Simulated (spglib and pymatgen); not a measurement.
```yaml
crystal:
  lattice:
    - [4.87893, 0.00000, 0.00000]
    - [0.00000, 4.87893, 0.00000]
    - [0.00000, 0.00000, 4.87893]
  atoms:
    - { symbol: Al, position: [0.84403, 0.84403, 0.84403] }
    - { symbol: Al, position: [0.65597, 0.15597, 0.34403] }
    - { symbol: Al, position: [0.34403, 0.65597, 0.15597] }
    - { symbol: Al, position: [0.15597, 0.34403, 0.65597] }
    - { symbol: Pt, position: [0.15506, 0.15506, 0.15506] }
    - { symbol: Pt, position: [0.34494, 0.84494, 0.65506] }
    - { symbol: Pt, position: [0.65506, 0.34494, 0.84494] }
    - { symbol: Pt, position: [0.84494, 0.65506, 0.34494] }
```

**Question.** Convert this structure to an XYZ file.

**Answer.** 
```xyz
8
Lattice="4.8789 0.0000 0.0000 0.0000 4.8789 0.0000 0.0000 0.0000 4.8789" Properties=species:S:1:pos:R:3 pbc="T T T"
Al     4.1180     4.1180     4.1180
Al     3.2004     0.7610     1.6785
Al     1.6785     3.2004     0.7610
Al     0.7610     1.6785     3.2004
Pt     0.7565     0.7565     0.7565
Pt     1.6829     4.1224     3.1960
Pt     3.1960     1.6829     4.1224
Pt     4.1224     3.1960     1.6829
```

Structure: Materials Project mp-10904, relaxed with DFT. By spglib and pymatgen, symprec 0.01 Å.
